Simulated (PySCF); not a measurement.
Gas-phase reaction: 2 SnH3Cl + 2 Cl → 2 SnCl2 + 3 H2

Computed with PySCF and rigid-rotor harmonic-oscillator thermochemistry at 1 bar. † marks an energy on the PBE0/def2-TZVP geometry and frequencies; other levels use their own. MP2 and CCSD(T) freeze the core. Open shells (unrestricted): Cl (multiplicity 2, electronic degeneracy 6); the rest are closed-shell singlets. Spin-orbit splitting is ignored; it lowers the true energy and changes the entropy of Cl. Sn: scalar-relativistic def2 core potential, no spin-orbit coupling. SnH3Cl: computed as isolated molecules; such fragments, hydroxides, amides, oligomers or adducts are transient or little studied in the gas. MP2 isn't extrapolated to the basis-set limit; its ΔH°(298 K) is -552.7 kJ in def2-SVP and -655.7 kJ in def2-TZVPP. CCSD(T) isn't extrapolated to the basis-set limit; its ΔH°(298 K) is -532.4 kJ in def2-SVP and -587.5 kJ in def2-TZVPP. The harmonic model lacks anharmonicity and excited electronic states, which grow with temperature; levels with a mode under 35 cm⁻¹ are left out. Soft modes under 120 cm⁻¹ make the harmonic entropy rough for SnCl2.

```json
[
 {"level": "CCSD(T)/def2-TZVPP†", "ΔE electronic, kJ": "-579", "ΔH°(298 K), kJ": "-587", "ΔS°(298 K), J/K": "114", "ΔG°(1800 K), kJ": "-796"},
 {"level": "HF/def2-TZVP†", "ΔE electronic, kJ": "-434", "ΔH°(298 K), kJ": "-442", "ΔS°(298 K), J/K": "114", "ΔG°(1800 K), kJ": "-651"},
 {"level": "MP2/def2-SVP†", "ΔE electronic, kJ": "-545", "ΔH°(298 K), kJ": "-553", "ΔS°(298 K), J/K": "114", "ΔG°(1800 K), kJ": "-761"},
 {"level": "MP2/def2-TZVPP†", "ΔE electronic, kJ": "-648", "ΔH°(298 K), kJ": "-656", "ΔS°(298 K), J/K": "114", "ΔG°(1800 K), kJ": "-864"},
 {"level": "PBE/def2-SVP", "ΔE electronic, kJ": "-654", "ΔH°(298 K), kJ": "-661", "ΔS°(298 K), J/K": "116", "ΔG°(1800 K), kJ": "-869"},
 {"level": "PBE/def2-TZVP†", "ΔE electronic, kJ": "-676", "ΔH°(298 K), kJ": "-684", "ΔS°(298 K), J/K": "114", "ΔG°(1800 K), kJ": "-892"},
 {"level": "r2SCAN/def2-TZVP†", "ΔE electronic, kJ": "-642", "ΔH°(298 K), kJ": "-650", "ΔS°(298 K), J/K": "114", "ΔG°(1800 K), kJ": "-858"},
 {"level": "ωB97X-V/def2-TZVP†", "ΔE electronic, kJ": "-592", "ΔH°(298 K), kJ": "-600", "ΔS°(298 K), J/K": "114", "ΔG°(1800 K), kJ": "-809"}
]
```
ΔH° is lowest at PBE/def2-TZVP† and highest at HF/def2-TZVP†. No reference value is set beside these.
